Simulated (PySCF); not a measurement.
GeH₃O₄, SMILES [O][Ge]([OH])([OH])[OH] (connectivity only; charge and spin as stated), charge -1, multiplicity 1. Geometry optimised at PBE-D3(BJ)/def2-SVPD. The spin state was assumed, not searched. The isomer is the one that the SMILES or the coordinates give; other isomers of the formula were not compared. The values are those of a single conformer.

Calculation: PySCF with PBE-D3(BJ)/def2-SVPD.

Harmonic wavenumbers (cm⁻¹): 136, 164, 200, 239, 248, 251, 299, 315, 562, 586, 598, 832, 871, 912, 925, 3726, 3729, 3735. Rotational constants (GHz): 3.633, 3.408, 3.107; symmetry number 1.

### Question
Work out the zero-point energy and the ideal-gas rigid-rotor harmonic-oscillator thermochemistry at 298.15 K and 1 atm.

### Answer
ZPE = ½ Σ hcν = ½ × 18328 cm⁻¹ = 109.62 kJ/mol. H − E(el) = 132.38 kJ/mol. Entropy in J/(mol K): translation 170.35, rotation 110.99, vibration 73.52, total 354.86. G − E(el) = 26.57 kJ/mol. Cp = 115.16 J/(mol K). Modes under 150 cm⁻¹ make the vibrational entropy uncertain.
